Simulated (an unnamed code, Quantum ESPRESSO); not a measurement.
# Ballistic transmission: C2 in line between two Ga chains, part 2 of 4

How well does the junction conduct in the ballistic limit? It is: C2 in line between two Ga chains.

Quantum ESPRESSO 7.5; plane-wave DFT, PBEsol, GBRV ultrasoft pseudopotentials; cross-check by the unnamed code with PAW datasets.

So far. Step 2 (SCF with pw.x): The run needed 25 iterations to bring the estimated error under 1e-07 Ry; the largest force on any atom, held or free, is 1.21 eV/Å.

### 3. Transmission with pwcond.x

Level of this step: transmission by pwcond, lead and junction from one cell; plane-wave DFT, PBEsol, GBRV ultrasoft pseudopotentials (Quantum ESPRESSO).

prefixt takes both regions from one run: the lead from 0 to bdl, the scattering region from bdl to bds (units of alat). ikind = 1 puts the same lead on both sides. The program's T_tot counts both spins in a run without spin; the tables below give T per spin.

File cond.in:

```
&inputcond
  outdir = './out'
  prefixt = 'scf'
  tran_file = 'cond.dat'
  bdl = 0.6800000000
  bds = 3.7182400000
  ikind = 1
  ewind = 4.0
  epsproj = 1e-05
  nz1 = 7
  energy0 = 2.0
  denergy = -0.1
/
1
  0.00000000 0.00000000 1.00000000
41
```

Run with:

```bash
> OMP_NUM_THREADS=1 mpirun -n 2 pwcond.x -in cond.in > cond.out
```

The log of the run:

```text
[banner, memory and clock lines left out]
Program PWCOND v.7.5 starts

          URL

     ./out/scf.save/

     IMPORTANT: XC functional enforced from input :
     Exchange-correlation= PBESOL
                           (   1   4  10   8   0   0   0)
     Any further DFT definition will be discarded
     Please, verify this is what you really want

     negative rho (up, down):  3.173E-04 0.000E+00
     Reading collected, re-writing distributed wavefunctions

===== INPUT FILE containing all the regions =====

     GEOMETRY:

     lattice parameter (alat)  =      14.1729  a.u.
     the volume                =   10585.6568 (a.u.)^3
     the cross section         =     200.8724 (a.u.)^2
     l of the unit cell        =       3.7182 (alat)
     number of atoms/cell      =           12
     number of atomic types    =            2

     crystal axes: (cart. coord. in units of alat)
               a(1) = (  1.0000  0.0000  0.0000 )
               a(2) = (  0.0000  1.0000  0.0000 )
               a(3) = (  0.0000  0.0000  3.7182 )

   Cartesian axes

     site n.     atom                  positions (alat units)
          1        Ga     tau(  1)=(  0.5000  0.5000  3.7182  )
          2        Ga     tau(  2)=(  0.5000  0.5000  0.3400  )
          3        Ga     tau(  3)=(  0.5000  0.5000  0.6800  )
          4        Ga     tau(  4)=(  0.5000  0.5000  1.0200  )
          5        Ga     tau(  5)=(  0.5000  0.5000  1.3600  )
          6        C      tau(  6)=(  0.5000  0.5000  1.6065  )
          7        C      tau(  7)=(  0.5000  0.5000  1.7718  )
          8        Ga     tau(  8)=(  0.5000  0.5000  2.0182  )
          9        Ga     tau(  9)=(  0.5000  0.5000  2.3582  )
         10        Ga     tau( 10)=(  0.5000  0.5000  2.6982  )
         11        Ga     tau( 11)=(  0.5000  0.5000  3.0382  )
         12        Ga     tau( 12)=(  0.5000  0.5000  3.3782  )

     nr1s                      =           54
     nr2s                      =           54
     nr3s                      =          200
     nr1sx                     =           54
     nr2sx                     =           54
     nr3sx                     =          200
     nr1                       =           60
     nr2                       =           60
     nr3                       =          225
     nr1x                      =           60
     nr2x                      =           60
     nr3x                      =          225

 _______________________________
  Radii of nonlocal spheres:

     type       ibeta     ang. mom.          radius (alat units)
       Ga         1         0                    0.1285
       Ga         2         0                    0.1285
       Ga         3         1                    0.1285
       Ga         4         1                    0.1285
       Ga         5         2                    0.1285
       Ga         6         2                    0.1285
       C          1         0                    0.0930
       C          2         0                    0.0930
       C          3         1                    0.0930
       C          4         1                    0.0930
----- General information -----

--- T calc. with identical leads (ikind=1) ---

     nrx                       =           54
     nry                       =           54
     nz1                       =            7

     energy0               =         2.0E+00
     denergy               =        -1.0E-01
     nenergy               =         41
     ecut2d                =         3.4E+01
     ewind                 =         4.0E+00
     epsproj               =         1.0E-05

     number of k_|| points=    1
                       cryst. coord.
        k(    1) = (   0.0000000   0.0000000), wk =   1.0000000
----- Information about left/right lead -----

     nocros                   =           18
     noins                    =           18
     norb                     =           54
     norbf                    =          178
     nrz                      =           37

      iorb      type   ibeta   ang. mom.   m       position (alat)
        1        1       1        0        1   taunew(   1)=(  0.5000  0.5000  0.0000)
        2        1       2        0        1   taunew(   2)=(  0.5000  0.5000  0.0000)
        3        1       3        1        1   taunew(   3)=(  0.5000  0.5000  0.0000)
        4        1       3        1        2   taunew(   4)=(  0.5000  0.5000  0.0000)
        5        1       3        1        3   taunew(   5)=(  0.5000  0.5000  0.0000)
        6        1       4        1        1   taunew(   6)=(  0.5000  0.5000  0.0000)
        7        1       4        1        2   taunew(   7)=(  0.5000  0.5000  0.0000)
        8        1       4        1        3   taunew(   8)=(  0.5000  0.5000  0.0000)
        9        1       5        2        1   taunew(   9)=(  0.5000  0.5000  0.0000)
       10        1       5        2        2   taunew(  10)=(  0.5000  0.5000  0.0000)
       11        1       5        2        3   taunew(  11)=(  0.5000  0.5000  0.0000)
       12        1       5        2        4   taunew(  12)=(  0.5000  0.5000  0.0000)
       13        1       5        2        5   taunew(  13)=(  0.5000  0.5000  0.0000)
       14        1       6        2        1   taunew(  14)=(  0.5000  0.5000  0.0000)
       15        1       6        2        2   taunew(  15)=(  0.5000  0.5000  0.0000)
       16        1       6        2        3   taunew(  16)=(  0.5000  0.5000  0.0000)
       17        1       6        2        4   taunew(  17)=(  0.5000  0.5000  0.0000)
       18        1       6        2        5   taunew(  18)=(  0.5000  0.5000  0.0000)
       19        1       1        0        1   taunew(  19)=(  0.5000  0.5000  0.3400)
       20        1       2        0        1   taunew(  20)=(  0.5000  0.5000  0.3400)
       21        1       3        1        1   taunew(  21)=(  0.5000  0.5000  0.3400)
       22        1       3        1        2   taunew(  22)=(  0.5000  0.5000  0.3400)
       23        1       3        1        3   taunew(  23)=(  0.5000  0.5000  0.3400)
       24        1       4        1        1   taunew(  24)=(  0.5000  0.5000  0.3400)
       25        1       4        1        2   taunew(  25)=(  0.5000  0.5000  0.3400)
       26        1       4        1        3   taunew(  26)=(  0.5000  0.5000  0.3400)
       27        1       5        2        1   taunew(  27)=(  0.5000  0.5000  0.3400)
       28        1       5        2        2   taunew(  28)=(  0.5000  0.5000  0.3400)
       29        1       5        2        3   taunew(  29)=(  0.5000  0.5000  0.3400)
       30        1       5        2        4   taunew(  30)=(  0.5000  0.5000  0.3400)
[...]
164        1       3        1        2   taunew( 164)=(  0.5000  0.5000  3.0382)
      165        1       3        1        3   taunew( 165)=(  0.5000  0.5000  3.0382)
      166        1       4        1        1   taunew( 166)=(  0.5000  0.5000  3.0382)
      167        1       4        1        2   taunew( 167)=(  0.5000  0.5000  3.0382)
      168        1       4        1        3   taunew( 168)=(  0.5000  0.5000  3.0382)
      169        1       5        2        1   taunew( 169)=(  0.5000  0.5000  3.0382)
      170        1       5        2        2   taunew( 170)=(  0.5000  0.5000  3.0382)
      171        1       5        2        3   taunew( 171)=(  0.5000  0.5000  3.0382)
      172        1       5        2        4   taunew( 172)=(  0.5000  0.5000  3.0382)
      173        1       5        2        5   taunew( 173)=(  0.5000  0.5000  3.0382)
      174        1       6        2        1   taunew( 174)=(  0.5000  0.5000  3.0382)
      175        1       6        2        2   taunew( 175)=(  0.5000  0.5000  3.0382)
      176        1       6        2        3   taunew( 176)=(  0.5000  0.5000  3.0382)
      177        1       6        2        4   taunew( 177)=(  0.5000  0.5000  3.0382)
      178        1       6        2        5   taunew( 178)=(  0.5000  0.5000  3.0382)
 ngper, shell number =          545          70
 ngper, n2d =          545         147
---  E-Ef =    2.0000000  k =    0.0000000   0.0000000
---  ie =          1  ik =          1
 Nchannels of the left tip =            3
 Right moving states:
   k1(2pi/a)   k2(2pi/a)   E-Ef (eV)
   0.2614884   0.0000101   2.0000000
  -0.3860938   0.0000075   2.0000000
  -0.3860938   0.0000075   2.0000000
 Left moving states:
   k1(2pi/a)   k2(2pi/a)   E-Ef (eV)
  -0.2614885   0.0000101   2.0000000
   0.3860938   0.0000075   2.0000000
   0.3860938   0.0000075   2.0000000

 to transmit
 Band j to band i transmissions and reflections:
    j         i     |T_ij|^2    |R_ij|^2

    1 -->     1     0.04443     0.95557
    1 -->     2     0.00000     0.00000
    1 -->     3     0.00000     0.00000
   Total T_j, R_j =    0.04443  0.95557

    2 -->     1     0.00000     0.00000
    2 -->     2     0.98244     0.01676
    2 -->     3     0.00000     0.00080
   Total T_j, R_j =    0.98244  0.01756

    3 -->     1     0.00000     0.00000
    3 -->     2     0.00000     0.00080
    3 -->     3     0.98244     0.01676
   Total T_j, R_j =    0.98244  0.01756

E-Ef(ev), T(x2 spins) =    2.0000000   4.0186213
---  E-Ef =    1.9000000  k =    0.0000000   0.0000000
---  ie =          2  ik =          1
 Nchannels of the left tip =            3
 Right moving states:
   k1(2pi/a)   k2(2pi/a)   E-Ef (eV)
   0.2547945   0.0000100   1.9000000
  -0.4006007   0.0000074   1.9000000
  -0.4006007   0.0000074   1.9000000
 Left moving states:
   k1(2pi/a)   k2(2pi/a)   E-Ef (eV)
  -0.2547945   0.0000100   1.9000000
   0.4006008   0.0000075   1.9000000
   0.4006008   0.0000075   1.9000000

 to transmit
 Band j to band i transmissions and reflections:
    j         i     |T_ij|^2    |R_ij|^2

    1 -->     1     0.04517     0.95483
    1 -->     2     0.00000     0.00000
    1 -->     3     0.00000     0.00000
   Total T_j, R_j =    0.04517  0.95483

    2 -->     1     0.00000     0.00000
    2 -->     2     0.98296     0.01656
    2 -->     3     0.00000     0.00048
   Total T_j, R_j =    0.98296  0.01704

    3 -->     1     0.00000     0.00000
    3 -->     2     0.00000     0.00048
    3 -->     3     0.98296     0.01656
   Total T_j, R_j =    0.98296  0.01704

E-Ef(ev), T(x2 spins) =    1.9000000   4.0221896
---  E-Ef =    1.8000000  k =    0.0000000   0.0000000
---  ie =          3  ik =          1
 Nchannels of the left tip =            3
 Right moving states:
   k1(2pi/a)   k2(2pi/a)   E-Ef (eV)
   0.2480707   0.0000100   1.8000000
  -0.4153891   0.0000074   1.8000000
  -0.4153891   0.0000074   1.8000000
 Left moving states:
   k1(2pi/a)   k2(2pi/a)   E-Ef (eV)
  -0.2480707   0.0000100   1.8000000
   0.4153892   0.0000074   1.8000000
   0.4153892   0.0000074   1.8000000

 to transmit
 Band j to band i transmissions and reflections:
    j         i     |T_ij|^2    |R_ij|^2

    1 -->     1     0.04579     0.95421
    1 -->     2     0.00000     0.00000
    1 -->     3     0.00000     0.00000
   Total T_j, R_j =    0.04579  0.95421

    2 -->     1     0.00000     0.00000
    2 -->     2     0.98278     0.01699
    2 -->     3     0.00000     0.00022
   Total T_j, R_j =    0.98278  0.01722

    3 -->     1     0.00000     0.00000
    3 -->     2     0.00000     0.00022
    3 -->     3     0.98278     0.01699
   Total T_j, R_j =    0.98278  0.01722

E-Ef(ev), T(x2 spins) =    1.8000000   4.0227195
[... further energies and points left out ...]
---  E-Ef =   -1.8000000  k =    0.0000000   0.0000000
---  ie =         39  ik =          1
 Nchannels of the left tip =            1
 Right moving states:
   k1(2pi/a)   k2(2pi/a)   E-Ef (eV)
  -0.0215892   0.0000077  -1.8000000
 Left moving states:
   k1(2pi/a)   k2(2pi/a)   E-Ef (eV)
   0.0215892   0.0000077  -1.8000000

 to transmit
 Band j to band i transmissions and reflections:
    j         i     |T_ij|^2    |R_ij|^2

    1 -->     1     0.07183     0.92817
   Total T_j, R_j =    0.07183  0.92817

E-Ef(ev), T(x2 spins) =   -1.8000000   0.1436571
---  E-Ef =   -1.9000000  k =    0.0000000   0.0000000
---  ie =         40  ik =          1
 Nchannels of the left tip =            1
 Right moving states:
   k1(2pi/a)   k2(2pi/a)   E-Ef (eV)
  -0.0302202   0.0000077  -1.9000000
 Left moving states:
   k1(2pi/a)   k2(2pi/a)   E-Ef (eV)
   0.0302202   0.0000077  -1.9000000

 to transmit
 Band j to band i transmissions and reflections:
    j         i     |T_ij|^2    |R_ij|^2

    1 -->     1     0.07087     0.92913
   Total T_j, R_j =    0.07087  0.92913

E-Ef(ev), T(x2 spins) =   -1.9000000   0.1417397
---  E-Ef =   -2.0000000  k =    0.0000000   0.0000000
---  ie =         41  ik =          1
 Nchannels of the left tip =            1
 Right moving states:
   k1(2pi/a)   k2(2pi/a)   E-Ef (eV)
  -0.0388980   0.0000076  -2.0000000
 Left moving states:
   k1(2pi/a)   k2(2pi/a)   E-Ef (eV)
   0.0388980   0.0000076  -2.0000000

 to transmit
 Band j to band i transmissions and reflections:
    j         i     |T_ij|^2    |R_ij|^2

    1 -->     1     0.07032     0.92968
   Total T_j, R_j =    0.07032  0.92968

E-Ef(ev), T(x2 spins) =   -2.0000000   0.1406456
   T_tot     2.00000      0.40186E+01
   T_tot     1.90000      0.40222E+01
   T_tot     1.80000      0.40227E+01
   T_tot     1.70000      0.40190E+01
   T_tot     1.60000      0.40092E+01
   T_tot     1.50000      0.39909E+01
   T_tot     1.40000      0.39584E+01
   T_tot     1.30000      0.38271E+01
   T_tot     1.20000      0.39722E+01
   T_tot     1.10000      0.39155E+01
   T_tot     1.00000      0.38814E+01
   T_tot     0.90000      0.38577E+01
   T_tot     0.80000      0.38411E+01
   T_tot     0.70000      0.38252E+01
   T_tot     0.60000      0.38013E+01
   T_tot     0.50000      0.37647E+01
   T_tot     0.40000      0.37234E+01
   T_tot     0.30000      0.37014E+01
   T_tot     0.20000      0.37296E+01
   T_tot     0.10000      0.38159E+01
   T_tot    -0.00000      0.38881E+01
   T_tot    -0.10000      0.37290E+01
   T_tot    -0.20000      0.30459E+01
   T_tot    -0.30000      0.11798E+00
   T_tot    -0.40000      0.12025E+00
   T_tot    -0.50000      0.12247E+00
   T_tot    -0.60000      0.12456E+00
   T_tot    -0.70000      0.12645E+00
   T_tot    -0.80000      0.12802E+00
   T_tot    -0.90000      0.12917E+00
   T_tot    -1.00000      0.12978E+00
   T_tot    -1.10000      0.12962E+00
   T_tot    -1.20000      0.12830E+00
   T_tot    -1.30000      0.12467E+00
   T_tot    -1.40000      0.11364E+00
   T_tot    -1.50000      0.28139E-02
   T_tot    -1.60000      0.12748E+00
   T_tot    -1.70000      0.14663E+00
   T_tot    -1.80000      0.14366E+00
   T_tot    -1.90000      0.14174E+00
   T_tot    -2.00000      0.14065E+00

Note: The following floating-point exceptions are signalling: IEEE_UNDERFLOW_FLAG
Note: The following floating-point exceptions are signalling: IEEE_UNDERFLOW_FLAG
```

This step gave:

| Item | Value |
| --- | --- |
| lead channels at the Fermi level, one spin | 3 |
| transmission at the Fermi level, one spin | 1.944 |
| conductance | 1.944 G₀ |

Per spin. The open channels by energy, zero at the Fermi level:

```tsv
energy (eV)	open channels
-2.00	1
-1.90	1
-1.80	1
-1.70	1
-1.60	1
-1.50	1
-1.40	1
-1.20	1
-1.10	1
-1.00	1
-0.90	1
-0.80	1
-0.70	1
-0.60	1
-0.50	1
-0.40	1
-0.30	1
-0.20	3
-0.10	3
0.00	3
0.10	3
0.20	3
0.30	3
0.40	3
0.50	3
0.60	3
0.70	3
0.80	3
0.90	3
1.00	3
1.10	3
1.20	3
1.40	3
1.50	3
1.60	3
1.70	3
1.80	3
1.90	3
2.00	3
```

Per spin. Transmission against energy, zero at the Fermi level:

energy (eV), transmission and a bar:
```
    -2.00       0.07 
    -1.90       0.07 
    -1.70       0.07 
    -1.60       0.06 
    -1.40       0.06 
    -1.30       0.06 
    -1.20       0.06 
    -1.00       0.06 
    -0.90       0.06 
    -0.80       0.06 
    -0.60       0.06 
    -0.50       0.06 
    -0.30       0.06 
    -0.20       1.52 #######################
    -0.10       1.86 ############################
     0.00       1.94 #############################
     0.10       1.91 ############################
     0.20       1.86 ############################
     0.30       1.85 ############################
     0.50       1.88 ############################
     0.60       1.90 ############################
     0.80       1.92 #############################
     0.90       1.93 #############################
     1.00       1.94 #############################
     1.20       1.99 ##############################
     1.30       1.91 #############################
     1.40       1.98 ##############################
     1.60       2.00 ##############################
     1.70       2.01 ##############################
     1.90       2.01 ##############################
     2.00       2.01 ##############################
```

At no point does T exceed the number of channels.

[end of part 2 of 4]

[Logs are printed without paths, hosts, clocks, repeated set-up lines and the standing remarks that a program may print on its own settings, such as how far it seeks lower states.]

[Hosts, paths, dates, database ids (printed as entryN), source tags and the programs' standing remarks are cut or masked in the printed files.]

[Maps of the electrostatic potential energy from the unnamed code leave out the sawtooth potential of an applied field or a dipole correction, so their vacuum need not be flat; planar profiles and work functions include it.]
